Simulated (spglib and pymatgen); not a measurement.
Space group P-1 (No. 2); a = 9.477 Å, b = 10.350 Å, c = 11.665 Å, α = 68.96°, β = 66.67°, γ = 66.89°

```tsv
atom	site	symmetry	x	y	z
Te	2i	1	0.7935	0.0512	0.2984
Te	2i	1	0.6534	0.2874	0.1199
Te	2i	1	0.0686	0.1544	0.1956
Te	2i	1	0.0447	0.6593	0.0161
Te	2i	1	0.1926	0.9465	0.0310
Te	2i	1	0.3401	0.2362	0.7275
Te	2i	1	0.0568	0.6582	0.3396
Ir	2i	1	0.0726	0.1490	0.8409
Cl	2i	1	0.6743	0.7397	0.0383
Cl	2i	1	0.1965	0.5053	0.6898
Cl	2i	1	0.3515	0.2575	0.5060
Cl	2i	1	0.4686	0.0318	0.2682
Cl	2i	1	0.2093	0.4621	0.2080
Cl	2i	1	0.3200	0.6761	0.2843
Cl	2i	1	0.0191	0.1558	0.5298
```

**Question.** List all atoms of the conventional cell.

**Answer.** 30 atoms, in fractional coordinates:

```json
[
 {"atom": "Te", "x": "0.2065", "y": "0.9488", "z": "0.7016"},
 {"atom": "Te", "x": "0.7935", "y": "0.0512", "z": "0.2984"},
 {"atom": "Te", "x": "0.3466", "y": "0.7126", "z": "0.8801"},
 {"atom": "Te", "x": "0.6534", "y": "0.2874", "z": "0.1199"},
 {"atom": "Te", "x": "0.0686", "y": "0.1544", "z": "0.1956"},
 {"atom": "Te", "x": "0.9314", "y": "0.8456", "z": "0.8044"},
 {"atom": "Te", "x": "0.0447", "y": "0.6593", "z": "0.0161"},
 {"atom": "Te", "x": "0.9553", "y": "0.3407", "z": "0.9839"},
 {"atom": "Te", "x": "0.1926", "y": "0.9465", "z": "0.0310"},
 {"atom": "Te", "x": "0.8074", "y": "0.0535", "z": "0.9690"},
 {"atom": "Te", "x": "0.3401", "y": "0.2362", "z": "0.7275"},
 {"atom": "Te", "x": "0.6599", "y": "0.7638", "z": "0.2725"},
 {"atom": "Te", "x": "0.0568", "y": "0.6582", "z": "0.3396"},
 {"atom": "Te", "x": "0.9432", "y": "0.3418", "z": "0.6604"},
 {"atom": "Ir", "x": "0.0726", "y": "0.1490", "z": "0.8409"},
 {"atom": "Ir", "x": "0.9274", "y": "0.8510", "z": "0.1591"},
 {"atom": "Cl", "x": "0.3257", "y": "0.2603", "z": "0.9617"},
 {"atom": "Cl", "x": "0.6743", "y": "0.7397", "z": "0.0383"},
 {"atom": "Cl", "x": "0.1965", "y": "0.5053", "z": "0.6898"},
 {"atom": "Cl", "x": "0.8035", "y": "0.4947", "z": "0.3102"},
 {"atom": "Cl", "x": "0.3515", "y": "0.2575", "z": "0.5060"},
 {"atom": "Cl", "x": "0.6485", "y": "0.7425", "z": "0.4940"},
 {"atom": "Cl", "x": "0.4686", "y": "0.0318", "z": "0.2682"},
 {"atom": "Cl", "x": "0.5314", "y": "0.9682", "z": "0.7318"},
 {"atom": "Cl", "x": "0.2093", "y": "0.4621", "z": "0.2080"},
 {"atom": "Cl", "x": "0.7907", "y": "0.5379", "z": "0.7920"},
 {"atom": "Cl", "x": "0.3200", "y": "0.6761", "z": "0.2843"},
 {"atom": "Cl", "x": "0.6800", "y": "0.3239", "z": "0.7157"},
 {"atom": "Cl", "x": "0.0191", "y": "0.1558", "z": "0.5298"},
 {"atom": "Cl", "x": "0.9809", "y": "0.8442", "z": "0.4702"}
]
```

Coordinates from mp-1193756 of the Materials Project (computed, not measured). By spglib and pymatgen, symprec 0.01 Å.
